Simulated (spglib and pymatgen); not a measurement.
Total pair distribution g(r) of the ideal crystal, all pairs weighted alike, broadened by a Gaussian of σ = 0.08 Å:

```
r (Å) | g(r)
      0.9 |  0.00
      1.0 | # 0.14
      1.1 | ########### 1.79
      1.2 | ############################## 4.86
      1.3 | ################# 2.80
      1.4 | ## 0.34
      1.5 |  0.01
      1.6 |  0.00
      1.7 |  0.00
      1.8 |  0.00
      1.9 |  0.00
      2.0 |  0.00
      2.1 |  0.00
      2.2 |  0.00
      2.3 |  0.00
      2.4 |  0.00
      2.5 |  0.00
      2.6 |  0.00
      2.7 |  0.00
      2.8 |  0.06
      2.9 | ### 0.44
      3.0 | ######### 1.43
      3.1 | ################ 2.66
      3.2 | ################## 2.84
      3.3 | ############### 2.37
      3.4 | ############ 2.01
      3.5 | ########## 1.57
      3.6 | ###### 0.90
      3.7 | #### 0.65
      3.8 | ######## 1.24
      3.9 | ######## 1.37
      4.0 | ####### 1.19
      4.1 | ######## 1.23
      4.2 | ######### 1.41
      4.3 | ######## 1.24
      4.4 | ##### 0.84
      4.5 | #### 0.67
      4.6 | #### 0.70
      4.7 | ####### 1.19
      4.8 | ####### 1.07
      4.9 | ##### 0.87
      5.0 | ##### 0.89
      5.1 | ## 0.33
      5.2 | # 0.11
      5.3 | # 0.23
      5.4 | ### 0.45
      5.5 | ##### 0.81
      5.6 | ######## 1.26
      5.7 | ####### 1.12
      5.8 | ##### 0.82
      5.9 | ###### 1.04
      6.0 | ######### 1.53
```

### Question
Which structure gives this pair distribution?
A. O2, P4₁2₁2 (No. 92), a = b = 4.0442 Å, c = 8.7833 Å, α = β = γ = 90.00°
B. O2, R-3m, hexagonal axes (No. 166), a = b = 3.3499 Å, c = 11.1960 Å, α = β = 90.00°, γ = 120.00°
C. O2, C2/m (No. 12), a = 5.7028 Å, b = 3.3248 Å, c = 4.3629 Å, α = γ = 90.00°, β = 123.29°
D. O2, C2/c (No. 15), a = 7.6980 Å, b = 9.3376 Å, c = 4.7518 Å, α = γ = 90.00°, β = 119.88°

### Answer
D, O2, C2/c (No. 15), a = 7.6980 Å, b = 9.3376 Å, c = 4.7518 Å, α = γ = 90.00°, β = 119.88°

Other candidates: O2, DFT-relaxed, Materials Project mp-610917; O2, DFT-relaxed, Materials Project mp-611836; O2, DFT-relaxed, Materials Project mp-723285.

Structure: Materials Project mp-1087546, relaxed with DFT. Analysis: spglib and pymatgen, 0.01 Å.
